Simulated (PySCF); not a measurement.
Gas-phase reaction: S6 + 3 N2 → 6 SN

Method: PySCF energies (xtb for GFN2) plus ideal-gas RRHO corrections (1 bar). † marks an energy on the PBE0/def2-TZVP geometry and frequencies; other levels use their own. Open shells (unrestricted): SN (multiplicity 2, electronic degeneracy 4); the rest are closed-shell singlets. GFN2 has no spin-polarisation term. Spin-orbit splitting is ignored; it lowers the true energy and changes the entropy of SN. The harmonic model lacks anharmonicity and excited electronic states, which grow with temperature; levels with a mode under 35 cm⁻¹ are left out.

ΔH° and ΔS° at 298 K: GFN2-xTB 1135 kJ, 398 J/K; PBE/def2-TZVP† 1532 kJ, 411 J/K; PBE0/def2-SVP† 1622 kJ, 411 J/K; PBE0/def2-TZVP 1595 kJ, 411 J/K.

Q: With the heat capacities included, give log10 K (1 bar) at 600, 1400, 1800, 2000, 2500 K from GFN2-xTB, PBE/def2-TZVP†, PBE0/def2-SVP†, PBE0/def2-TZVP.

A: 
```json
[
 {"T (K)": "600", "GFN2-xTB": "-78.3", "PBE/def2-TZVP†": "-112.1", "PBE0/def2-SVP†": "-120.0", "PBE0/def2-TZVP": "-117.6"},
 {"T (K)": "1400", "GFN2-xTB": "-22.5", "PBE/def2-TZVP†": "-36.5", "PBE0/def2-SVP†": "-39.8", "PBE0/def2-TZVP": "-38.8"},
 {"T (K)": "1800", "GFN2-xTB": "-13.3", "PBE/def2-TZVP†": "-24.0", "PBE0/def2-SVP†": "-26.6", "PBE0/def2-TZVP": "-25.8"},
 {"T (K)": "2000", "GFN2-xTB": "-10.1", "PBE/def2-TZVP†": "-19.6", "PBE0/def2-SVP†": "-21.9", "PBE0/def2-TZVP": "-21.2"},
 {"T (K)": "2500", "GFN2-xTB": "-4.3", "PBE/def2-TZVP†": "-11.8", "PBE0/def2-SVP†": "-13.6", "PBE0/def2-TZVP": "-13.1"}
]
```
